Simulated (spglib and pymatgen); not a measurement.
A powder of YbGa$_{5}$ is tetragonal.

Simulated powder pattern, Cu Kα, λ = 1.54184 Å (kinematic, ideal powder, no thermal factors, no anomalous dispersion; the 18 strongest lines at most, above 1 %, up to 2θ = 90°):

```json
[
 {"2θ (°)": "22.98", "I/Imax (%)": "14"},
 {"2θ (°)": "30.04", "I/Imax (%)": "23"},
 {"2θ (°)": "31.69", "I/Imax (%)": "58"},
 {"2θ (°)": "32.35", "I/Imax (%)": "100"},
 {"2θ (°)": "34.34", "I/Imax (%)": "13"},
 {"2θ (°)": "35.91", "I/Imax (%)": "39"},
 {"2θ (°)": "37.33", "I/Imax (%)": "19"},
 {"2θ (°)": "41.81", "I/Imax (%)": "73"},
 {"2θ (°)": "43.50", "I/Imax (%)": "19"},
 {"2θ (°)": "45.71", "I/Imax (%)": "13"},
 {"2θ (°)": "50.08", "I/Imax (%)": "21"},
 {"2θ (°)": "53.40", "I/Imax (%)": "27"},
 {"2θ (°)": "55.18", "I/Imax (%)": "14"},
 {"2θ (°)": "60.62", "I/Imax (%)": "24"},
 {"2θ (°)": "61.92", "I/Imax (%)": "13"},
 {"2θ (°)": "67.23", "I/Imax (%)": "17"},
 {"2θ (°)": "70.40", "I/Imax (%)": "21"},
 {"2θ (°)": "87.25", "I/Imax (%)": "16"}
]
```

Question: Assign Miller indices and find the cell.

Answer: Centring I, a = 4.3208 Å, b = 4.3208 Å, c = 26.1125 Å, α = 90.00°, β = 90.00°, γ = 90.00°. Lines: 22.98° (103), 30.04° (112), 31.69° (107), 32.35° (114), 34.34° (0 0 10), 35.91° (116), 37.33° (109), 41.81° (200), 43.50° (1 0 11), 45.71° (1 1 10), 50.08° (1 0 13), 53.40° (217), 55.18° (2 0 10), 60.62° (220), 61.92° (2 1 11), 67.23° (2 1 13), 70.40° (314), 87.25° (2 0 20). The structure behind the pattern has space group I4/mmm (No. 139); the lines alone need not fix it.

Coordinates from mp-570425 of the Materials Project (computed, not measured). By spglib and pymatgen, symprec 0.01 Å.
